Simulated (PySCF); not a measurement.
Gas-phase reaction: GaCl₃ + H₂ ⇌ GaH₂Cl + 2 Cl

Method: PySCF energies plus ideal-gas RRHO corrections (1 bar). † marks an energy on the PBE0/def2-TZVP geometry and frequencies; other levels use their own. MP2 and CCSD(T) freeze the core. Open shells (unrestricted): Cl (multiplicity 2); the rest are closed-shell singlets. Spin-orbit splitting is ignored; it lowers the true energy and changes the entropy of Cl. Ga: all electrons, no relativistic terms. GaH₂Cl: computed as isolated molecules; such fragments, hydroxides, amides, oligomers or adducts are transient or little studied in the gas. MP2 isn't extrapolated to the basis-set limit. CCSD(T) isn't extrapolated to the basis-set limit.

CCSD(T)/def2-TZVPP† gives ΔH°(298 K) = 604 kJ.

Problem. What do MP2/def2-SVP†, PBE/def2-SVP, PBE0/def2-TZVP give?

Solution. MP2/def2-SVP†: 607 kJ; PBE/def2-SVP: 624 kJ; PBE0/def2-TZVP: 615 kJ. For scale, ΔH°(298 K) is 604 kJ at this level, 623 kJ at ωB97M-V/def2-TZVP†, and runs from 434 to 699 kJ over the 20 levels computed.
